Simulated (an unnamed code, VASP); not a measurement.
# HfTe in two plane-wave programs, part 2 of 2

Aim: how closely do two programs agree when they are given the same cell, functional and k mesh? The cell is generated by rule, not measured, and may not be a known phase. The cell is taken from a series of runs on this material, whose earlier steps may have relaxed, scaled, displaced or heated it; both programs get it as it stands.

VASP 6.6.1 and the unnamed code.

So far: Set-up; VASP: zone-centre phonons, PBE with D4.

The structure was built from a prototype and need not be the compound's stable phase.

## 3. The unnamed code: zone-centre phonons, PBE with D4

Level of this step: the unnamed code beside VASP: Kohn-Sham DFT, plane waves, PBE with D4 (unnamed code).

The unnamed code runs on its default PAW (the set named soft_2) files.

The same cell, functional, mesh and smearing now go to the unnamed code, which takes its cutoff from its data sets.

input.yaml

```yaml
crystal:
  lattice:
    - [0.0, 2.8891434731, 2.8891434731]
    - [2.8891434731, 0.0, 2.8891434731]
    - [2.8891434731, 2.8891434731, 0.0]
  atoms:
    - { symbol: Hf, position: [0.0, 0.0, 0.0] }
    - { symbol: Te, position: [0.5, 0.5, 0.5] }
kpoints:
  mp_grid: { grid: [12, 12, 12] }
hamiltonian:
  xc: pbe
  dispersion: d4
scf:
  occupations: { method: methfessel_paxton, width: 0.2 }
output:
  eigenvalues: true
phonons:
  method: dfpt
  qmesh: [2, 2, 2]
  temperatures: { t_max: 1000, t_step: 50 }
  qpath:
    path:
      - [[0.0, 0.0, 0.0], [0.5, 0.0, 0.5], [0.625, 0.25, 0.625]]
      - [[0.375, 0.375, 0.75], [0.0, 0.0, 0.0], [0.5, 0.5, 0.5], [0.5, 0.25, 0.75], [0.5, 0.0, 0.5]]
    npoints: 10
```

On the command line:

```
$ dft run input.yaml --threads 8 --pin off --max-ram 14336MiB --backend cpu --events-out ev --progress --plain --runs-dir out
```

Numbers of over 12 decimals in the logs are rounded to 6 here.

The log of the run:

```text
Engine: dft, aarch64-unknown-linux-gnu
Pseudopotentials: kind: paw
Pseudopotential: Hf, paw, valence charge 26, recommended cutoff 420 eV (normal), Hf.paw
Pseudopotential: Te, paw, valence charge 16, recommended cutoff 420 eV (normal), Te.paw
Functional definition: PBE
  parameter kappa = 0.804
  parameter beta = 0.066725
  exchange = pbe_x(kappa = kappa, mu = beta*pi^2/3)
  correlation = pbe_c(beta = beta)
Crystal: 2 atoms, lattice volume = 48.232 Å³
Basis set: ecut = 420 eV, 941 PW (Γ), exchange–correlation on 60×60×60 points (8 copies of the dense FFT grid, shifted against one another)
Bands: 26, of which v1, the nominal top of the filled ones, is band 21 counted from 1 (20 counted from 0)
Symmetry: 48 space group operations
k-points: 72 of 1728
Non-local potential: Hf, projectors of the file, l = 0: 3, l = 1: 2, l = 2: 2, l = 3: 3
Non-local potential: Te, projectors of the file, l = 0: 2, l = 1: 2, l = 2: 2, l = 3: 2
PAW form: soft (Blöchl's): semilocal exchange-correlation on the pseudo side does not see the compensation charge
PAW one-centre angular grid: Hf, 590 points (default); XC on 64 Gauss nodes
PAW one-centre angular grid: Te, 590 points (default); XC on 64 Gauss nodes
Initial density: superposition of atomic densities (neutral atoms: chi_scale 0, normalization atom), corrected by the library's trained network
Initial wavefunctions: pseudopotential atomic-orbital guess
Functional: x = pbe(κ = 0.804, μ = 0.219515), c = pbe(β = 0.066725)
SCF iter   1: F=—  HF=-22702.402054 eV  |F-HF|=—  |Δ(HF+E_count)|=         —  Δρ=2.63e-3  dr2=4.43e-3  ethr=1.77e-3  ⟨swp⟩=5.0  Hψ=7128  notcnv=0
preconditioner: auto → Kerker (q_TF=auto, 2.666 Å⁻¹)  [metal: Δε(μ)=0.026 eV  Ē_g=12.245 eV  σ=0.200 eV  W_gap=0.11  n_scr=14 (ndim 8)  ℏωp=26.2 eV  f_vac=0.000  D(μ)=1.45/eV (n_scr^D=14)]
SCF iter   2: F=—  HF=-22702.401305 eV  |F-HF|=—  |Δ(HF+E_count)|=   7.49e-4  S|Δr|=    0.00e0  Δρ=1.60e-3  dr2=1.78e-3  ethr=1.05e-5  ⟨swp⟩=2.0  Hψ=3373  notcnv=0
SCF iter   3: F=—  HF=-22702.401045 eV  |F-HF|=—  |Δ(HF+E_count)|=   2.60e-4  S|Δr|=    0.00e0  Δρ=3.54e-4  dr2=7.68e-5  ethr=4.24e-6  ⟨swp⟩=2.0  Hψ=2279  notcnv=0
SCF iter   4: F=—  HF=-22702.401017 eV  |F-HF|=—  |Δ(HF+E_count)|=   2.77e-5  S|Δr|=    0.00e0  Δρ=1.51e-4  dr2=1.41e-5  ethr=1.83e-7  ⟨swp⟩=2.1  Hψ=3112  notcnv=0
SCF iter   5: F=—  HF=-22702.401011 eV  |F-HF|=—  |Δ(HF+E_count)|=   5.62e-6  S|Δr|=    0.00e0  Δρ=7.47e-5  dr2=4.17e-6  ethr=3.35e-8  ⟨swp⟩=2.0  Hψ=2689  notcnv=0
SCF iter   6: F=—  HF=-22702.401008 eV  |F-HF|=—  |Δ(HF+E_count)|=   3.46e-6  S|Δr|=    0.00e0  Δρ=2.66e-5  dr2=4.96e-7  ethr=9.94e-9  ⟨swp⟩=2.7  Hψ=3445  notcnv=0
SCF iter   7: F=—  HF=-22702.401008 eV  |F-HF|=—  |Δ(HF+E_count)|=   1.32e-8  S|Δr|=    0.00e0  Δρ=5.51e-6  dr2=1.74e-8  ethr=1.18e-9  ⟨swp⟩=2.5  Hψ=3074  notcnv=0
SCF iter   8: F=—  HF=-22702.401008 eV  |F-HF|=—  |Δ(HF+E_count)|=   7.99e-9  S|Δr|=    0.00e0  Δρ=1.81e-6  dr2=1.47e-9  ethr=4.15e-11  ⟨swp⟩=2.0  Hψ=3399  notcnv=0
SCF iter   9: F=—  HF=-22702.401008 eV  |F-HF|=—  |Δ(HF+E_count)|=  1.64e-10  S|Δr|=    0.00e0  Δρ=2.92e-7  dr2=2.41e-11  ethr=3.49e-12  ⟨swp⟩=2.0  Hψ=3406  notcnv=0
SCF iter  10: F=-22702.401008 eV  HF=-22702.401008 eV  |F-HF|=0.00e0  |Δ(HF+E_count)|=  2.91e-11  S|Δr|=    0.00e0  Δρ=6.02e-8  dr2=1.01e-12  ethr=1.00e-12  ⟨swp⟩=6.0  Hψ=8441  notcnv=0
SCF 1 converged in 10 iterations: F = -22702.401008 eV  dr2 = 1.01e-12
  greatest PAW one-centre occupation: 0.998 electrons in one spin orbital (limit 2), on the Hf atom at site 0 (counted from 0), in its partial waves of l = 3
Initial density: read from a saved state, or passed on in memory by an earlier SCF of this step, an earlier step, the calling program or the single point that the run made first
iter 1 solved again at ethr=1.31e-8 eV; its pass at ethr=3.10e-3 eV (dr2=5.50e-6 eV) is discarded
SCF iter   1: F=—  HF=-22702.401012 eV  |F-HF|=—  |Δ(HF+E_count)|=         —  Δρ=2.25e-7  dr2=2.19e-11  ethr=1.31e-8  ⟨swp⟩=4.0  Hψ=13211  notcnv=0
eigensolver tolerance schedule: the retry pair's looser diagonalisation over-reported the residual by 250807.92 of it (diagonalisation noise at an unbounded share of the residual, at the tolerance the schedule requests for it); recorded, not acted on — ethr = c·dr2/N_el stays at c = 1.0e-1
preconditioner: auto → Kerker (q_TF=auto, 2.666 Å⁻¹)  [metal: Δε(μ)=0.028 eV  Ē_g=12.250 eV  σ=0.200 eV  W_gap=0.12  n_scr=14 (ndim 8)  ℏωp=26.2 eV  f_vac=0.000  D(μ)=1.47/eV (n_scr^D=14)]
SCF iter   2: F=—  HF=-22702.401008 eV  |F-HF|=—  |Δ(HF+E_count)|=   3.91e-6  S|Δr|=    0.00e0  Δρ=1.11e-7  dr2=4.76e-12  ethr=1.00e-12  ⟨swp⟩=3.7  Hψ=9273  notcnv=0
SCF iter   3: F=-22702.401008 eV  HF=-22702.401008 eV  |F-HF|=1.09e-11  |Δ(HF+E_count)|=    0.00e0  S|Δr|=    0.00e0  Δρ=8.26e-8  dr2=2.71e-12  ethr=1.00e-12  ⟨swp⟩=1.0  Hψ=4032  notcnv=0
SCF 2 converged in 3 iterations: F = -22702.401008 eV  dr2 = 2.71e-12
phonons: the bands overlap, so this run is a metal and interpolates without the dipole-dipole term. If the crystal is really an insulator or semiconductor, its LO-TO splitting is missing
NSCF: frozen V_eff on 72 k-points
NSCF: frozen V_eff on 163 k-points
DFPT response loops at q = (0, 0, 0) (fractional): preconditioner auto → Kerker (q_TF=auto, 2.666 Å⁻¹) (partly filled bands, converged f_vac=0.000); β = 1.00, the filter's whole step (`scf.mixing.beta` (0.50) is not read by the response loops under this deck's `scf.mixing.preconditioner`; to damp them name `kerker` or `kerker_dos`, under which they read `scf.mixing.beta`, and type it under 1.00, their step now; both keys bind the ground state too); Broyden in place of MSR1
NSCF: frozen V_eff on 952 k-points
DFPT response loops at q = (0, 0, -0.5) (fractional): mixed as the last ones told, above
NSCF: frozen V_eff on 560 k-points
DFPT response loops at q = (0, -0.5, -0.5) (fractional): mixed as the last ones told, above
SCF converged after 10 iterations
Stability not checked: this state was not tested for a lower state beside it, because cold or Methfessel-Paxton smearing, or corrected tetrahedra, fill the levels in a way that the test cannot read (fill_not_monotonic; see scf.lower_state_search)
Free energy (F): -22702.401008 eV
Harris-Foulkes:  -22702.401008 eV  (|F-HF|=0.00e0)
Internal energy: -22702.404722 eV  (E = F + TS)
E sigma→0 (E₀):  -22702.401936 eV
Entropy (-TS):   0.003714 eV (1.857 meV/atom)
Fermi energy:    17.313082 eV
--- Per-component energies (eV) ---
  E_band       = -219.666218
  E_kinetic    = 606.491940
  E_local      = -6625.018301  (includes V_loc(G=0)·N_el)
  E_nonlocal   = -1554.772001
  E_hartree    = 3339.710435
  E_xc         = -424.557398
  E_vxc        = -371.076367  (∫ρ·V_xc dr)
  E_paw        = -11589.432046  (= ΣΔE_a)
  E_vpaw       = 1045.287824  (= ΣTr[D̂ρ^β])
  E_aug_tail   = -0.000147  (compensation charges beyond the density's cutoff)
  E_ewald      = -6454.036727
  E_disp       = -0.790476  (pairwise vdW)
  E_smearing   = 0.003714  (= −TS)
  E_closure    = 0.000000  (closes the sum)
  Σ components = -22702.401008   (vs F -22702.401008, Δ=0.00e0)
--- Band table (eV; the first three rows and the last of 72) ---
  k-point 0: bands = [... 17 lower, 15.1804, 15.1804, 15.1804, 16.2329, 16.2329, 16.2329, 16.8335, 16.8335, ... 1 higher]
  k-point 1: bands = [... 17 lower, 14.3674, 14.7043, 14.7043, 16.3820, 16.3820, 16.5251, 17.3825, 17.3825, ... 1 higher]
  k-point 2: bands = [... 17 lower, 13.0570, 13.9795, 13.9795, 16.6667, 16.6667, 16.7415, 18.4718, 18.4718, ... 1 higher]
  k-point 71: bands = [... 17 lower, 11.7635, 11.8067, 11.8067, 17.5058, 17.5849, 17.5849, 19.1876, 19.5616, ... 1 higher]
--- Phonons (Γ-DFPT): 2 representative perturbations + reference (Σ response iterations 6) ---
  ASR residual: 5.219e-5 → 0.000e0 eV/Å²; symmetrization residual: 2.847e-5 eV/Å²
  pairwise dispersion correction: d4 (s6 = 1.0, s8 = 0.95948085, s9 = 1.0, a1 = 0.38574991, a2_bohr = 4.80688534), with the weights of each atom's references fixed at the reference crystal's, and the forces and stress that the weights' published response gives there kept as a pressure on the atom's counted neighbours (hamiltonian.dispersion)
  ASR residual per site (eV/Å²): 8.13e-7 5.22e-5
  Γ frequencies (cm⁻¹): 0.00 0.00 0.00 134.90 134.90 134.90
--- Phonons (arbitrary-q DFPT): 3 irreducible q on the 2×2×2 mesh ---
  q = [0.0000, 0.0000, 0.0000] (star 1, of the zone-centre solve; hermiticity 1.14e-5, symmetrization 3.59e-12): -0.00 -0.00 -0.00 134.90 134.90 134.90
  q = [0.0000, 0.0000, -0.5000] (star 4, 2 solved perturbations on 476 of 1728 k-point pairs; hermiticity 3.19e-13, symmetrization 4.00e-12): 25.41 82.70 82.70 140.14 140.14 156.73
  q = [0.0000, -0.5000, -0.5000] (star 3, 4 solved perturbations in 886 linear systems a pass and spin channel, the states on 280 of 1728 k-point pairs; hermiticity 3.30e-6, symmetrization 4.57e-13): -102.17 -65.30 -65.30 154.87 154.87 164.94
  sum rule: each row above includes the acoustic sum rule's correction from the zone centre's row sums; it moved no ω² by more than (0.33 cm⁻¹)²
  mesh force constants: q→R imaginary residual 6.38e-17; ASR residual 5.219e-5 → 0.000e0 eV/Å²; symmetrization residual 2.665e-15 eV/Å²
  interpolated dispersion: 62 rows × 6 modes
  density of states and harmonic sums: on the 18×18×18 q-mesh, interpolated from the force constants of a 2×2×2 supercell (no non-analytic term)
  largest difference from the sums on the solved wave vectors: F 2.40e-2 eV, S 2.55e-5 and C_V 1.00e-5 eV/K
  zero-point energy: 0.032720 eV/cell   skipped modes (ω ≤ 0): 287, of them read as no rigid motion or as one in doubt: 284 (1.482e0 modes/cell left out, lowest -102.17 cm⁻¹)   left out of the sums: 2.47e-1 of the cell's modes: C_V's classical limit lies that fraction below 3 k_B per atom; for a crystal, a wire or a layer, F and S can be off by more, and a phonons.interpolated_qmesh denser along its periods is the remedy for the sampling
```

Elapsed: 42 s, on 8 threads of Arm Neoverse V2, shared host; peak memory 1.8 GiB.

## 4. Comparison

Known differences besides the potentials themselves: VASP's run holds the zone centre alone; the data sets hold 42 valence electrons in the unnamed code (on its default PAW (the set named soft_2) files) and 16 in VASP; the cutoff is 420 eV in the unnamed code and 500 eV in VASP; the unnamed code takes the dispersion share of the force constants at frozen C6 weights, VASP differentiates the full forces; VASP uses finite displacements, the unnamed code perturbation theory. Total energies have different zeros and are not compared.

Compared:

```csv
quantity,unnamed code,VASP,difference
optical mode 1 to 3 (cm⁻¹),134.9,134.3,+0.46 %
```

Modes are paired by rising frequency, not by their patterns, so a pair may set unlike modes beside each other; they are those without the splitting of longitudinal modes.

## 5. Outcome

| Property | Result |
| --- | --- |
| r.m.s. difference of the optical zone-centre modes, each program's sorted by frequency (zone-centre phonons, PBE with D4) | 0.61 cm⁻¹ |

What this shows: The r.m.s. difference of the optical zone-centre modes, each program's sorted by frequency is 0.61 cm⁻¹ (zone-centre phonons, PBE with D4). The data sets hold unlike numbers of valence electrons (42 in the unnamed code and 16 in VASP), so part of the differences may come from the potentials. Such differences can come from data sets, numerical settings and the points named under the comparisons, not from the functional's error against experiment.

[Lines on the potential files, build, host, timing and source positions are cut from VASP's logs without a mark.]

[Logs are printed without paths, hosts, clocks, repeated set-up lines and the standing remarks that a program may print on its own settings, such as how far it seeks lower states.]

[Hosts, paths, dates, database ids (printed as entryN), source tags and the programs' standing remarks are cut or masked in the printed files.]

[VASP runs that did not converge can be left out without a line of their own.]
